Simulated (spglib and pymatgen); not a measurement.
Simulated powder pattern, Cu Kα1, λ = 1.54056 Å (kinematic, ideal powder, no thermal factors, no anomalous dispersion; the 14 strongest lines at most, above 1 %, up to 2θ = 90°):

```csv
2θ (°),I/Imax (%)
16.49,21
23.40,13
26.21,20
33.96,21
36.01,100
37.40,25
49.43,12
49.70,10
50.96,11
55.80,16
57.21,9.6
63.82,9.9
71.62,11
84.12,8.4
```

Task: Which structure gives this pattern?
A) NdMgCu4, F-43m (No. 216), a = b = c = 7.2618 Å, α = β = γ = 90.00°
B) DyMgAu, P-62m (No. 189), a = b = 7.5612 Å, c = 4.0670 Å, α = β = 90.00°, γ = 120.00°
C) MgZnCu, Imma (No. 74), a = 4.9951 Å, b = 5.0561 Å, c = 7.0589 Å, α = β = γ = 90.00°
D) Dy2MgCu2, P4/mbm (No. 127), a = b = 7.5966 Å, c = 3.6658 Å, α = β = γ = 90.00°

Result: D, Dy2MgCu2, P4/mbm (No. 127), a = b = 7.5966 Å, c = 3.6658 Å, α = β = γ = 90.00°

Other candidates: NdMgCu4, DFT-relaxed, Materials Project mp-1071051; DyMgAu, DFT-relaxed, Materials Project mp-1205756; MgZnCu, DFT-relaxed, Materials Project mp-1221951.

Structure: Materials Project mp-1205987, relaxed with DFT. Worked out with spglib and pymatgen to 0.01 Å.
